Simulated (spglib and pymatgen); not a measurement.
**Dy3InC: a form to analyse**

Here is the system:

```
Dy3InC
1.0
    4.90316     0.00000     0.00000
    0.00000     4.90316     0.00000
    0.00000     0.00000     4.90316
Dy In C
3 1 1
Cartesian
  2.45158   0.00000   2.45158
  0.00000   2.45158   2.45158
  2.45158   2.45158   0.00000
  0.00000   0.00000   0.00000
  2.45158   2.45158   2.45158
```

Task: Find the space group, the conventional cell and the occupied Wyckoff positions.

Result: Cubic, point group m-3m, Pearson symbol cP5, anti-perovskite structure; the primitive cell holds 5 atoms. Sites, in one of the equivalent choices of origin:

Space group Pm-3m (No. 221); a = 4.903 Å, b = 4.903 Å, c = 4.903 Å, α = 90.00°, β = 90.00°, γ = 90.00°

| atom | site | symmetry | x | y | z |
|---|---|---|---|---|---|
| Dy | 3c | 4/mm.m | 0.0000 | 0.5000 | 0.5000 |
| In | 1a | m-3m | 0.0000 | 0.0000 | 0.0000 |
| C | 1b | m-3m | 0.5000 | 0.5000 | 0.5000 |

Structure: Materials Project mp-19881, relaxed with DFT. By spglib and pymatgen, symprec 0.01 Å.
